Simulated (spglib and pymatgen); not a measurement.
```cif
data_O36Pt6Sr18Zn6
_chemical_formula_sum 'Sr18 Zn6 Pt6 O36'
_space_group_name_H-M_alt 'R-3c :H'
_space_group_IT_number 167
_space_group_name_Hall '-R 3 2"c'
_cell_length_a 9.69916
_cell_length_b 9.69916
_cell_length_c 11.42369
_cell_angle_alpha 90.000
_cell_angle_beta 90.000
_cell_angle_gamma 120.000
loop_
_atom_site_label
_atom_site_type_symbol
_atom_site_symmetry_multiplicity
_atom_site_Wyckoff_symbol
_atom_site_fract_x
_atom_site_fract_y
_atom_site_fract_z
_atom_site_occupancy
Sr1 Sr 18 e 0.36340 0.36340 0.75000 1
Zn1 Zn 6 a 0.00000 0.00000 0.25000 1
Pt1 Pt 6 b 0.00000 0.00000 0.00000 1
O1 O 36 f 0.17336 0.02027 0.11347 1
```

Treat the ions as point charges Sr +2, Zn +2, Pt +4, O -2: what are the Madelung potentials and the lattice sum per formula unit?

Ewald energy -296.22 eV per Sr3ZnPtO6 (-28581 kJ/mol). Potentials: Sr (18e) -19.92 V, Zn (6a) -23.03 V, Pt (6b) -40.80 V, O (36f) 21.97 V (zero of potential: the cell average). This is the point-charge term alone, without repulsion, polarisation or covalency.

Structure: Materials Project mp-6730, relaxed with DFT. (spglib and pymatgen; tolerance 0.01 Å.)
